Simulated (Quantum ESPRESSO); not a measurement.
# Worked example: self-consistent single point of TeIrO₆ (P1, 16 atoms in the cell) in Quantum ESPRESSO

Computed with PBEsol, GBRV 1.5 ultrasoft (PBESOL) pseudopotentials (plane waves; Quantum ESPRESSO 7.5).

The input file:

```fortran
&CONTROL
  calculation = 'scf',
  prefix = 'run',
  outdir = './out',
  pseudo_dir = './',
  tprnfor = .true.,
  tstress = .true.,
/
&SYSTEM
  ibrav = 0,
  nat = 16,
  ntyp = 3,
  ecutwfc = 40,
  ecutrho = 320,
  occupations = 'smearing',
  smearing = 'mp',
  degauss = 0.0099958,
/
&ELECTRONS
  conv_thr = 1e-10,
  mixing_beta = 0.4,
/
ATOMIC_SPECIES
Te   127.6000  te_pbesol_v1.uspp.F.UPF
Ir   192.2170  ir_pbesol_v1.2.uspp.F.UPF
O     15.9990  o_pbesol_v1.2.uspp.F.UPF
ATOMIC_POSITIONS {crystal}
Te   -0.00540700    0.49979600   -0.00347200
Te    0.00225900   -0.01233300    0.50509200
Ir    0.50357800    0.50335200    0.49787800
Ir    0.51299600    0.00274900   -0.00295900
O     0.11532400    0.53891200    0.26285400
O     0.88417900    0.44449900    0.75138500
O     0.87728800    0.03870300    0.24760100
O     0.11725800    0.96229800    0.75029100
O     0.74852800    0.82487400    0.92784300
O     0.23801700    0.19534700    0.06508400
O     0.25466100    0.31734300    0.56481800
O     0.75929900    0.68146200    0.42919700
O     0.42144700    0.82837400    0.57585100
O     0.60083700    0.18440500    0.44058300
O     0.59588400    0.31720800    0.93141600
O     0.37385200    0.67301000    0.05653700
K_POINTS {automatic}
5 4 3  0 0 0
CELL_PARAMETERS {angstrom}
   5.01394000     0.00000000     0.00000000
   0.00000000     5.24025000     0.00000000
  -5.00141000     0.00000000     7.30235100
```

Log, with long lists cut:

```
     G-vector sticks info
     --------------------
     sticks:   dense  smooth     PW     G-vecs:    dense   smooth      PW
     Sum        2381    1189    345               125135    44227    7039

     bravais-lattice index     =            0
     lattice parameter (alat)  =       9.4750  a.u.
     unit-cell volume          =    1294.7635 (a.u.)^3
     number of atoms/cell      =           16
     number of atomic types    =            3
     number of electrons       =       114.00
     number of Kohn-Sham states=           68
     kinetic-energy cutoff     =      40.0000  Ry
     charge density cutoff     =     320.0000  Ry
     scf convergence threshold =      1.0E-10
     mixing beta               =       0.4000
     number of iterations used =            8  plain     mixing
     Exchange-correlation= SLA  PW   PSX  PSC
                           (   1   4  10   8   0   0   0)

     crystal axes: (cart. coord. in units of alat)
               a(1) = (   1.000000   0.000000   0.000000 )
               a(2) = (   0.000000   1.045136   0.000000 )
               a(3) = (  -0.997501   0.000000   1.456410 )

     reciprocal axes: (cart. coord. in units 2 pi/alat)
               b(1) = (  1.000000 -0.000000  0.684904 )
               b(2) = (  0.000000  0.956813 -0.000000 )
               b(3) = (  0.000000  0.000000  0.686620 )

     ./te_pbesol_v1.uspp.F.UPF
     Pseudo is Ultrasoft + core correction, Zval =  6.0
     Using radial grid of  891 points,  5 beta functions with:
     Q(r) pseudized with  6 coefficients,  rinner =    1.800   1.800   1.800
                                                       1.800   1.800

     ./ir_pbesol_v1.2.uspp.F.UPF
     Pseudo is Ultrasoft + core correction, Zval = 15.0
     Using radial grid of  983 points,  7 beta functions with:
     Q(r) pseudized with  8 coefficients,  rinner =    1.400   1.400   1.400
   [... lines left out ...]
        10        O      tau(  10) = (   0.1730956   0.2041642   0.0947890  )
        11        O      tau(  11) = (  -0.3087455   0.3316666   0.8226064  )
        12        O      tau(  12) = (   0.3311746   0.7122206   0.6250867  )
        13        O      tau(  13) = (  -0.1529649   0.8657636   0.8386750  )
        14        O      tau(  14) = (   0.1613550   0.1927283   0.6416694  )
        15        O      tau(  15) = (  -0.3332044   0.3315256   1.3565233  )
        16        O      tau(  16) = (   0.3174563   0.7033871   0.0823410  )

     number of k points=    31  Methfessel-Paxton smearing, width (Ry)=  0.0100
                       cart. coord. in units 2pi/alat
        k(    1) = (   0.0000000   0.0000000   0.0000000), wk =   0.0333333
        k(    2) = (   0.0000000   0.0000000   0.2288733), wk =   0.0666667
        k(    3) = (   0.0000000   0.2392033   0.0000000), wk =   0.0666667
   [... 28 lines left out ...]

     Dense  grid:   125135 G-vectors     FFT dimensions: (  54,  60,  96)

     Smooth grid:    44227 G-vectors     FFT dimensions: (  40,  40,  72)

     Initial potential from superposition of free atoms

     starting charge     112.9995, renormalised to     114.0000

     negative rho (up, down):  7.247E-01 0.000E+00
     Self-consistent Calculation

     iteration #  1     ecut=    40.00 Ry     beta= 0.40
     Davidson diagonalization with overlap
     ethr =  1.00E-02,  avg # of iterations =  2.0

     negative rho (up, down):  5.869E-01 0.000E+00

     total energy              =    -795.10384627 Ry
     estimated scf accuracy    <      16.34526012 Ry

     iteration #  2     ecut=    40.00 Ry     beta= 0.40
     Davidson diagonalization with overlap
     ethr =  1.00E-02,  avg # of iterations =  2.9

     negative rho (up, down):  6.361E-01 0.000E+00

     total energy              =    -799.71494054 Ry
     estimated scf accuracy    <      18.66526023 Ry

     iteration #  3     ecut=    40.00 Ry     beta= 0.40
     Davidson diagonalization with overlap
     ethr =  1.00E-02,  avg # of iterations =  2.0

     negative rho (up, down):  6.340E-01 0.000E+00

     total energy              =    -801.52579490 Ry
     estimated scf accuracy    <       2.07063288 Ry

   [... 22 blocks of this kind left out ...]

     iteration # 26     ecut=    40.00 Ry     beta= 0.40
     Davidson diagonalization with overlap
     ethr =  1.64E-13,  avg # of iterations =  1.0

     negative rho (up, down):  6.062E-01 0.000E+00

     total energy              =    -801.72669643 Ry
     estimated scf accuracy    <          1.8E-10 Ry

     iteration # 27     ecut=    40.00 Ry     beta= 0.40
     Davidson diagonalization with overlap
     ethr =  1.55E-13,  avg # of iterations =  1.0

     negative rho (up, down):  6.062E-01 0.000E+00
     End of self-consistent calculation

          k = 0.0000 0.0000 0.0000 (  5515 PWs)   bands (ev):

   -43.6005 -43.4850 -43.4048 -43.3399 -43.2611 -43.2199 -13.1052 -12.6106
   -10.9034 -10.8015 -10.6883 -10.6422 -10.5147 -10.3643 -10.2363 -10.2068
   -10.0815  -9.9909  -4.0627  -3.9396   0.5542   0.6370   0.7393   0.8869
     1.0294   1.1148   1.1673   1.2723   1.3900   1.4458   1.6341   1.6850
     1.8229   1.9131   2.6180   2.7004   3.9918   4.1001   4.3300   4.5147
     4.8780   4.9082   5.3454   5.5575   5.6553   5.7762   5.8889   5.9894
     6.0496   6.1137   6.2159   6.3062   6.3822   6.4423   6.6513   7.0820
     7.2348   7.3976   7.4156   8.4256   9.1154   9.4497  11.3573  11.5341
    11.6935  13.0048  14.0202  14.4969

          k = 0.0000 0.0000 0.2289 (  5532 PWs)   bands (ev):

   -43.6005 -43.4850 -43.4048 -43.3399 -43.2611 -43.2199 -12.9792 -12.7012
   -10.9943 -10.8688 -10.7605 -10.7042 -10.6097 -10.3076 -10.1927 -10.0912
   -10.0397  -9.9146  -3.8268  -3.7364  -0.3215  -0.0344   0.6145   0.6765
     0.8219   1.0867   1.1868   1.3357   1.4642   1.6428   1.7339   1.8302
     2.3310   2.3755   2.5070   2.8372   4.2379   4.2999   4.5981   4.6552
     4.8901   5.1068   5.1747   5.3141   5.4399   5.5743   5.8206   5.8619
     5.9323   6.0472   6.2080   6.2495   6.4134   6.5298   7.0191   7.1937
     7.2591   7.4086   7.6459   8.1706   9.2566   9.4485  11.1133  11.3716
    11.6716  12.0566  14.0789  14.6672

   [... 29 blocks of this kind left out ...]

     the Fermi energy is     7.5020 ev

!    total energy              =    -801.72669643 Ry
     estimated scf accuracy    <          6.3E-12 Ry
     smearing contrib. (-TS)   =       0.00027494 Ry
     internal energy E=F+TS    =    -801.72697138 Ry

     The total energy is F=E-TS. E is the sum of the following terms:
     one-electron contribution =    -262.76478276 Ry
     hartree contribution      =     197.60727871 Ry
     xc contribution           =    -214.31736589 Ry
     ewald contribution        =    -522.25210144 Ry

     convergence has been achieved in  27 iterations

     negative rho (up, down):  6.062E-01 0.000E+00

   [... lines left out ...]
     atom    5 type  3   force =     0.01635253    0.01119470   -0.00323742
     atom    6 type  3   force =     0.00528150    0.02033008   -0.09360061
     atom    7 type  3   force =     0.01083911    0.00151889   -0.05001639
     atom    8 type  3   force =    -0.01043862   -0.00238966    0.08875784
     atom    9 type  3   force =    -0.00487927    0.02520905   -0.01114149
     atom   10 type  3   force =     0.07301141   -0.11749047    0.02237860
     atom   11 type  3   force =    -0.00068682    0.03257097    0.01289647
     atom   12 type  3   force =    -0.04922398   -0.08514855   -0.01915744
     atom   13 type  3   force =     0.01986667   -0.04428326   -0.01598112
     atom   14 type  3   force =     0.00622287    0.00314247   -0.01933809
     atom   15 type  3   force =    -0.02183210   -0.00343736   -0.01187836
     atom   16 type  3   force =     0.10845461    0.09676763    0.02245197

     Total force =     0.340808     Total SCF correction =     0.000007

     negative rho (up, down):  6.062E-01 0.000E+00
          total   stress  (Ry/bohr**3)                   (kbar)     P=       14.75
   0.00009979   0.00006723  -0.00000394           14.68        9.89       -0.58
   0.00006723   0.00015998   0.00000009            9.89       23.53        0.01
  -0.00000394   0.00000009   0.00004099           -0.58        0.01        6.03

   JOB DONE.
```

The run converged in 27 iterations.

The starting cell comes from a database of computed structures (which also holds hypothetical and non-ambient phases and stackings), without a prior relaxation at this level. Its atoms were displaced at random from the sites of space group no. 14. Spin polarisation is off. Forces in this geometry exceed 1 eV/Å.

Cost on one core of a shared machine: roughly 9 min.
